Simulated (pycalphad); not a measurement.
CALPHAD calculation (pycalphad, COST 507 light-alloy database (1999)), 1 atm. The data set is of 1999 and partly superseded. Diffusion is slow at the low end, where real alloys seldom reach equilibrium.

### Question
How does the equilibrium phase assembly of Zn-0.06Al (at.%) change on cooling from 577 °C to 37 °C?

### Answer
```tsv
T (°C)	phases above	phases below
419.3	liquid	hcp (Zn) + liquid
418.8	hcp (Zn) + liquid	hcp (Zn)
72.2	hcp (Zn)	fcc + hcp (Zn)
```
Changes were sought between steps of 20 K, so a narrower field can be missed.
